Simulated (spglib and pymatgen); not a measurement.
**TaPt3: one structure**

```cif
data_Pt12Ta4
_chemical_formula_sum 'Ta4 Pt12'
_space_group_name_H-M_alt 'P21/m'
_space_group_IT_number 11
_space_group_name_Hall '-P 2yb'
_cell_length_a 4.89638
_cell_length_b 5.56867
_cell_length_c 9.33603
_cell_angle_alpha 90.000
_cell_angle_beta 100.594
_cell_angle_gamma 90.000
loop_
_space_group_symop_operation_xyz
  'x, y, z'
  '-x, -y, -z'
  '-x, y+1/2, -z'
  'x, -y+1/2, z'
loop_
_atom_site_label
_atom_site_type_symbol
_atom_site_symmetry_multiplicity
_atom_site_Wyckoff_symbol
_atom_site_fract_x
_atom_site_fract_y
_atom_site_fract_z
_atom_site_occupancy
Ta1 Ta 2 e 0.37876 0.75000 0.12235 1
Ta2 Ta 2 e 0.78778 0.25000 0.37267 1
Pt1 Pt 2 e 0.20727 0.25000 0.62795 1
Pt2 Pt 4 f 0.29162 0.50131 0.37717 1
Pt3 Pt 4 f 0.12008 0.00120 0.87420 1
Pt4 Pt 2 e 0.39249 0.25000 0.12434 1
```

Q: Compute the powder pattern for Cu Kα radiation (λ = 1.54184 Å).

A: Simulated powder pattern, Cu Kα, λ = 1.54184 Å (kinematic, ideal powder, no thermal factors, no anomalous dispersion; the 30 strongest lines at most, above 1 %, up to 2θ = 90°):

```tsv
2θ (°)	d (Å)	I/Imax (%)	hkl
37.31	2.410	11	(120)
37.37	2.406	14	(200)
37.71	2.386	39	(-1 2 1)
38.93	2.313	5.2	(-2 0 2)
39.27	2.294	82	(004)
39.52	2.280	9.9	(121)
40.46	2.229	57	(201)
40.65	2.219	100	(-1 2 2)
43.36	2.087	47	(-2 0 3)
44.02	2.057	81	(122)
45.73	1.984	6.7	(-1 2 3)
49.60	1.838	6.1	(-2 0 4)
50.31	1.814	17	(123)
52.47	1.744	4.3	(-1 2 4)
60.53	1.530	10	(-1 2 5)
60.68	1.526	3.6	(204)
66.40	1.408	36	(-3 2 1)
67.25	1.392	17	(040)
69.72	1.349	21	(-1 2 6)
69.94	1.345	12	(205)+(116)
76.01	1.252	9.5	(-2 0 7)
76.83	1.241	16	(126)
79.61	1.204	22	(-3 2 5)
80.17	1.197	6.2	(-4 0 3)
80.28	1.196	21	(323)
80.74	1.190	21	(044)
81.51	1.181	16	(241)
82.80	1.166	5.9	(401)
83.47	1.158	15	(-2 4 3)
84.45	1.147	9.7	(008)
```

The structure is the DFT-relaxed one (GGA, GGA+U or r2SCAN) of Materials Project entry mp-567638. Analysis: spglib and pymatgen, 0.01 Å.
